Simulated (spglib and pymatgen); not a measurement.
# RbTi5Se8 structure problem

```cif
data_Rb2Se16Ti10
_chemical_formula_sum 'Rb2 Ti10 Se16'
_space_group_name_H-M_alt 'C2/m'
_space_group_IT_number 12
_space_group_name_Hall '-C 2y'
_cell_length_a 19.06555
_cell_length_b 3.66594
_cell_length_c 9.18739
_cell_angle_alpha 90.000
_cell_angle_beta 104.117
_cell_angle_gamma 90.000
loop_
_atom_site_label
_atom_site_type_symbol
_atom_site_symmetry_multiplicity
_atom_site_Wyckoff_symbol
_atom_site_fract_x
_atom_site_fract_y
_atom_site_fract_z
_atom_site_occupancy
Rb1 Rb 2 b 0.00000 0.50000 0.00000 1
Ti1 Ti 2 c 0.50000 0.50000 0.50000 1
Ti2 Ti 4 i 0.34638 0.00000 0.50556 1
Ti3 Ti 4 i 0.29096 0.00000 0.14982 1
Se1 Se 4 i 0.42676 0.00000 0.32806 1
Se2 Se 4 i 0.08784 0.00000 0.32253 1
Se3 Se 4 i 0.33725 0.50000 0.00300 1
Se4 Se 4 i 0.23986 0.00000 0.65891 1
```

**Question.** Compute the powder pattern for Cu Kα radiation (λ = 1.54184 Å).

**Answer.** Simulated powder pattern, Cu Kα, λ = 1.54184 Å (kinematic, ideal powder, no thermal factors, no anomalous dispersion; the 30 strongest lines at most, above 1 %, up to 2θ = 90°):

```json
[
 {"2θ (°)": "9.93", "I/Imax (%)": "10", "hkl": "(001)"},
 {"2θ (°)": "12.00", "I/Imax (%)": "8.1", "hkl": "(-2 0 1)"},
 {"2θ (°)": "30.09", "I/Imax (%)": "29", "hkl": "(003)"},
 {"2θ (°)": "31.00", "I/Imax (%)": "49", "hkl": "(-6 0 2)"},
 {"2θ (°)": "31.27", "I/Imax (%)": "100", "hkl": "(311)"},
 {"2θ (°)": "32.70", "I/Imax (%)": "60", "hkl": "(-3 1 2)"},
 {"2θ (°)": "32.99", "I/Imax (%)": "28", "hkl": "(601)"},
 {"2θ (°)": "36.54", "I/Imax (%)": "9.6", "hkl": "(-6 0 3)"},
 {"2θ (°)": "36.94", "I/Imax (%)": "20", "hkl": "(312)"},
 {"2θ (°)": "39.00", "I/Imax (%)": "39", "hkl": "(-3 1 3)"},
 {"2θ (°)": "39.40", "I/Imax (%)": "20", "hkl": "(602)"},
 {"2θ (°)": "43.97", "I/Imax (%)": "11", "hkl": "(-6 0 4)"},
 {"2θ (°)": "44.45", "I/Imax (%)": "18", "hkl": "(313)"},
 {"2θ (°)": "46.93", "I/Imax (%)": "7.7", "hkl": "(-3 1 4)"},
 {"2θ (°)": "49.71", "I/Imax (%)": "51", "hkl": "(-9 1 1)"},
 {"2θ (°)": "49.74", "I/Imax (%)": "27", "hkl": "(020)"},
 {"2θ (°)": "52.69", "I/Imax (%)": "8.4", "hkl": "(-6 0 5)"},
 {"2θ (°)": "53.24", "I/Imax (%)": "17", "hkl": "(314)"},
 {"2θ (°)": "56.03", "I/Imax (%)": "18", "hkl": "(-3 1 5)"},
 {"2θ (°)": "56.58", "I/Imax (%)": "8.0", "hkl": "(604)"},
 {"2θ (°)": "58.86", "I/Imax (%)": "9.4", "hkl": "(-9 1 4)"},
 {"2θ (°)": "59.24", "I/Imax (%)": "8.8", "hkl": "(023)"},
 {"2θ (°)": "59.56", "I/Imax (%)": "9.4", "hkl": "(912)"},
 {"2θ (°)": "59.78", "I/Imax (%)": "15", "hkl": "(-6 2 2)"},
 {"2θ (°)": "60.99", "I/Imax (%)": "9.3", "hkl": "(621)"},
 {"2θ (°)": "62.55", "I/Imax (%)": "12", "hkl": "(006)"},
 {"2θ (°)": "65.23", "I/Imax (%)": "8.3", "hkl": "(622)"},
 {"2θ (°)": "83.22", "I/Imax (%)": "11", "hkl": "(-9 1 7)"},
 {"2θ (°)": "83.85", "I/Imax (%)": "11", "hkl": "(026)"},
 {"2θ (°)": "84.42", "I/Imax (%)": "9.0", "hkl": "(915)"}
]
```

Coordinates from mp-975271 of the Materials Project (computed, not measured). By spglib and pymatgen, symprec 0.01 Å.
